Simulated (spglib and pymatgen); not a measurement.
**Hf3B2Ir5: one structure**

The cell below is in an arbitrary setting: basis, origin, orientation and order of atoms are not standard.

```xyz
20
Lattice="-3.3426 5.5091 6.6821 -3.0511 -0.0491 -1.4858 -8.7087 -2.0104 10.1972" Properties=species:S:1:pos:R:3 pbc="T T T"
B     -8.3627    -0.7487     8.8751
B     -9.4288     3.9591    10.9086
B     -8.0792     4.4269     8.1217
B     -2.7515     3.6747     4.9589
Hf   -10.5877     3.5573    13.3019
Hf    -8.5732     1.9102     9.2195
Hf    -5.5921     0.9667     3.1288
Hf    -6.9203     4.8287     5.7285
Hf    -7.0827     1.4385     6.1741
Hf    -9.9115     0.4578    12.0156
Ir    -4.8050     2.7066     5.3313
Ir   -13.1083     3.1878    14.6138
Ir    -2.9949     0.3998     1.6905
Ir   -10.5334    -0.2363     9.4392
Ir    -6.1245     3.2177     8.0241
Ir    -7.2284     4.2175    10.2581
Ir    -4.9898    -0.2917     5.8099
Ir   -12.3406     1.1028    13.1062
Ir    -9.3604     0.1703     7.0169
Ir   -11.1705     2.4771    10.6577
```

Determine the space group and list the independent atoms.

Tetragonal, point group 4/mmm, Pearson symbol tP20; the primitive cell holds 20 atoms. Sites, in one of the equivalent choices of origin:

Space group P4/mbm (No. 127); a = b = 9.2830 Å, c = 3.3940 Å, α = β = γ = 90.00°

```tsv
atom	site	symmetry	x	y	z
Hf	4g	m.2m	0.3241	0.1759	0.0000
Hf	2a	4/m..	0.0000	0.0000	0.0000
B	4g	m.2m	0.1193	0.3807	0.0000
Ir	8j	m..	0.0726	0.2200	0.5000
Ir	2c	m.mm	0.0000	0.5000	0.5000
```

Coordinates from mp-22409 of the Materials Project (computed, not measured). By spglib and pymatgen, symprec 0.01 Å.
